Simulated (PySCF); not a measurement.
Gas-phase reaction: 4 AlH3 + 3 C4H8 (isobutene) → 4 Al(CH3)3

Computed with PySCF and rigid-rotor harmonic-oscillator thermochemistry at 1 bar. † marks an energy on the PBE0/def2-TZVP geometry and frequencies; other levels use their own. CCSD(T) freezes the core. All species are closed-shell singlets. Methyl groups turn as free rotors in Al(CH3)3. AlH3: computed as isolated molecules; such fragments, hydroxides, amides, oligomers or adducts are transient or little studied in the gas. CCSD(T) isn't extrapolated to the basis-set limit. The harmonic model lacks anharmonicity and excited electronic states, which grow with temperature; levels with a mode under 35 cm⁻¹ are left out. Internal rotation in C4H8 (isobutene) is treated as a harmonic vibration of one conformer, which makes the entropy rough.

ΔH° and ΔS° at 298 K: BLYP/def2-TZVP† -633 kJ, -307 J/K; CCSD(T)/def2-SVP† -569 kJ, -307 J/K; M06-2X/def2-TZVP† -786 kJ, -307 J/K; PBE/def2-SVP -673 kJ, -305 J/K; PBE0/def2-QZVP† -747 kJ, -307 J/K.

**Question.** With the heat capacities included, give log10 K (1 bar) at 500, 600, 1400, 1800, 2000 K from BLYP/def2-TZVP†, CCSD(T)/def2-SVP†, M06-2X/def2-TZVP†, PBE/def2-SVP, PBE0/def2-QZVP†.

**Answer.** 
| T (K) | BLYP/def2-TZVP† | CCSD(T)/def2-SVP† | M06-2X/def2-TZVP† | PBE/def2-SVP | PBE0/def2-QZVP† |
|---|---|---|---|---|---|
| 500 | 50.2 | 43.5 | 66.1 | 54.5 | 62.1 |
| 600 | 39.3 | 33.6 | 52.5 | 42.8 | 49.2 |
| 1400 | 7.7 | 5.2 | 13.3 | 9.2 | 11.9 |
| 1800 | 2.3 | 0.4 | 6.7 | 3.5 | 5.6 |
| 2000 | 0.4 | -1.3 | 4.3 | 1.5 | 3.3 |
